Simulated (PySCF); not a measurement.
Gas-phase reaction: 3 Br2 + BF3 ⇌ BBr3 + 3 BrF

Energies from PySCF, thermal terms from the rigid-rotor harmonic-oscillator model, ideal gas at 1 bar. † marks an energy on the PBE0/def2-TZVP geometry and frequencies. MP2 and CCSD(T) freeze the core. All species are closed-shell singlets. B3LYP is the form with VWN-RPA correlation. Br: all electrons, no relativistic terms. MP2 isn't extrapolated to the basis-set limit; its ΔH°(298 K) is 688.8 kJ in def2-SVP and 649.1 kJ in def2-TZVPP. CCSD(T) isn't extrapolated to the basis-set limit; its ΔH°(298 K) is 682.0 kJ in def2-SVP and 648.0 kJ in def2-TZVPP. The harmonic model lacks anharmonicity and excited electronic states, which grow with temperature; levels with a mode under 35 cm⁻¹ are left out.

```tsv
level	ΔE electronic, kJ	ΔH°(298 K), kJ	ΔS°(298 K), J/K	ΔG°(1600 K), kJ
B3LYP/def2-TZVP†	671	662	20	621
BLYP/def2-TZVP†	641	632	20	591
CCSD(T)/def2-SVP†	691	682	20	641
HF/def2-TZVP†	750	742	20	700
MP2/def2-TZVPP†	658	649	20	608
PBE/def2-TZVP†	625	616	20	575
LDA/def2-TZVP†	645	636	20	595
```
ΔH° is lowest at PBE/def2-TZVP† and highest at HF/def2-TZVP†. No reference value is set beside these.
